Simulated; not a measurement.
## One base run on CsSnBr3 (Pm-3m, 5 atoms in the cell) and variants with one or two settings moved

```yaml
crystal:
  lattice:
    - [5.91141, 0.00000, 0.00000]
    - [0.00000, 5.91141, 0.00000]
    - [0.00000, 0.00000, 5.91141]
  atoms:
    - { symbol: Cs, position: [0.00000, 0.00000, 0.00000] }
    - { symbol: Sn, position: [0.50000, 0.50000, 0.50000] }
    - { symbol: Br, position: [0.50000, 0.00000, 0.50000] }
    - { symbol: Br, position: [0.00000, 0.50000, 0.50000] }
    - { symbol: Br, position: [0.50000, 0.50000, 0.00000] }
```

Base run A: the program with HSE06, default PAW files made with PBE, self-consistent single point.

Its settings: basis.ecutwfc = 420 eV; kpoints.mp_grid.grid = 3 3 3; hamiltonian.xc = hse06; hamiltonian.pseudopotentials = {kind: paw} (the program's default PAW files); scf.occupations.method = fixed.

The starting cell comes from a database of computed structures (which also holds hypothetical and non-ambient phases and stackings), without a prior relaxation at this level. Its lattice was rescaled by a random factor within 2.5 % of one. The program's pressure includes its estimate of the finite-basis (Pulay) stress. A gap is left out here, as mesh or smearing make it unsure.

ΔF is the free energy per atom less that of run A. A dash stands where there is no value to compare (another energy zero or no entropy term, no result, no spin, no clean gap, or a mesh too coarse for one). Total energies depend on the potentials, the functional and any Hubbard or dispersion term, so they are compared only between runs that share all of them.

Run A gave: pressure (GPa) -0.87.

Runs:
- B: hamiltonian.xc: hse06 → pbe [PBE]
- C: hamiltonian.xc: hse06 → pbe0 [PBE0]
- D: scf.convergence.dr2_threshold: default (1e-07 eV) → 0.0001 eV
- E: scf.self_checks: default → high
- F: scf.exx.singularity: default → regularized
- G: scf.mixing.algorithm: default (the program chose MSR1) → anderson; scf.mixing.beta: default → 0.1
- H: scf.mixing.preconditioner: default (the program chose none) → kerker

Question: What does run B change against A?

Answer: The pressure goes from -0.87 to -0.48 GPa.

| run | ΔF (meV/atom) | pressure (GPa) |
|---|---|---|
| A | 0.00 | -0.87 |
| B | – | -0.48 |
| C | – | -0.87 |
| D | 0.00 | -0.87 |
| E | 0.00 | -0.87 |
| F | – | -0.87 |
| G | 0.00 | -0.87 |
| H | 0.00 | -0.87 |

Keys are those of the program.
